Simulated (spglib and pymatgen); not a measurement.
```yaml
crystal:
  lattice:
    - [-3.16689, 3.16689, 4.51217]
    - [3.16689, -3.16689, 4.51217]
    - [3.16689, 3.16689, -4.51217]
  atoms:
    - { symbol: Rb, position: [0.75000, 0.25000, 0.50000] }
    - { symbol: Rb, position: [0.25000, 0.75000, 0.50000] }
    - { symbol: Na, position: [0.00000, 0.00000, 0.00000] }
    - { symbol: Ho, position: [0.50000, 0.50000, 0.00000] }
    - { symbol: F, position: [0.25906, 0.25906, 0.00000] }
    - { symbol: F, position: [0.74094, 0.74094, 0.00000] }
    - { symbol: F, position: [0.22909, 0.28934, 0.51843] }
    - { symbol: F, position: [0.77091, 0.71066, 0.48157] }
    - { symbol: F, position: [0.28934, 0.77091, 0.06025] }
    - { symbol: F, position: [0.71066, 0.22909, 0.93975] }
```

Q: Give the reciprocal lattice vectors (with 2π) and the volume of the Brillouin zone.

A: rows in 1/Å:
```
0.0000  0.9920  0.6962
0.9920  0.0000  0.6962
0.9920  0.9920  0.0000
```

Zone volume 1.370 Å⁻³.

Q: Reduce the Γ-centred 8×8×8 Monkhorst–Pack mesh by symmetry and time reversal: how many points are left?

A: 78 of 512.

Structure: Materials Project mp-15318, relaxed with DFT. Analysis: spglib and pymatgen, 0.01 Å.
